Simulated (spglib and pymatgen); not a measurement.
Total pair distribution g(r) of the ideal crystal, all pairs weighted alike, broadened by a Gaussian of σ = 0.08 Å:

```
r (Å) | g(r)
      2.3 |  0.00
      2.4 |  0.04
      2.5 | #### 0.53
      2.6 | ############ 1.64
      2.7 | ######## 1.06
      2.8 | # 0.17
      2.9 | #### 0.58
      3.0 | ###################### 3.10
      3.1 | ############################## 4.18
      3.2 | ###################### 3.01
      3.3 | #################### 2.73
      3.4 | ########### 1.58
      3.5 | ####### 0.92
      3.6 | ###### 0.78
      3.7 | ######### 1.29
      3.8 | #### 0.58
      3.9 |  0.05
      4.0 |  0.03
      4.1 | ## 0.31
      4.2 | ##### 0.67
      4.3 | ## 0.30
      4.4 | # 0.07
      4.5 | ## 0.23
      4.6 | ## 0.30
      4.7 | ##### 0.74
      4.8 | ################# 2.38
      4.9 | ##################### 2.93
      5.0 | ######### 1.25
      5.1 | # 0.16
      5.2 | ## 0.27
      5.3 | ###### 0.88
      5.4 | ###### 0.77
      5.5 | #### 0.51
      5.6 | ###### 0.80
      5.7 | ####### 0.92
      5.8 | ############## 1.91
      5.9 | ########### 1.56
      6.0 | ######## 1.18
```

### Question
Pick the candidate that matches the pair distribution.
A) Hf6NiBi2, P-62m (No. 189), a = b = 7.7689 Å, c = 3.6612 Å, α = β = 90.00°, γ = 120.00°
B) ZrNiF6, Fm-3m (No. 225), a = b = c = 7.9911 Å, α = β = γ = 90.00°
C) Zr6NiBi2, P-62m (No. 189), a = b = 7.8928 Å, c = 3.7019 Å, α = β = 90.00°, γ = 120.00°

### Answer
C, Zr6NiBi2, P-62m (No. 189), a = b = 7.8928 Å, c = 3.7019 Å, α = β = 90.00°, γ = 120.00°

Other candidates: Hf6NiBi2, DFT-relaxed, Materials Project mp-1205957; ZrNiF6, DFT-relaxed, Materials Project mp-1206530.

Coordinates from mp-1205899 of the Materials Project (computed, not measured). Worked out with spglib and pymatgen to 0.01 Å.
